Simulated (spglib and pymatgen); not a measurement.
Simulated powder pattern, Cu Kα1, λ = 1.54056 Å (kinematic, ideal powder, no thermal factors, no anomalous dispersion; the 14 strongest lines at most, above 1 %, up to 2θ = 90°):

```
2θ (°)  I/Imax (%)
------  ----------
32.90           30
33.64          100
34.48           35
34.58           51
35.82           19
43.25           20
44.18           34
45.51           54
45.92           14
46.03           16
52.36           53
53.02           31
60.15           11
64.86           16
```

### Question
Which structure gives this pattern?
(A) MoSe2, R3m, hexagonal axes (No. 160), a = b = 3.3201 Å, c = 20.5794 Å, α = β = 90.00°, γ = 120.00°
(B) Fe3Se4, C2/m (No. 12), a = 12.2082 Å, b = 3.4517 Å, c = 6.0821 Å, α = γ = 90.00°, β = 116.56°
(C) Sb2Se3, Pnma (No. 62), a = 12.3621 Å, b = 4.0016 Å, c = 11.7136 Å, α = β = γ = 90.00°
(D) WSe2, P-6m2 (No. 187), a = b = 3.3179 Å, c = 16.6581 Å, α = β = 90.00°, γ = 120.00°

### Answer
B, Fe3Se4, C2/m (No. 12), a = 12.2082 Å, b = 3.4517 Å, c = 6.0821 Å, α = γ = 90.00°, β = 116.56°

Other candidates: MoSe2, DFT-relaxed, Materials Project mp-7581; Sb2Se3, DFT-relaxed, Materials Project mp-2160; WSe2, DFT-relaxed, Materials Project mp-1023936.

Structure: Materials Project mp-2780, relaxed with DFT. Worked out with spglib and pymatgen to 0.01 Å.
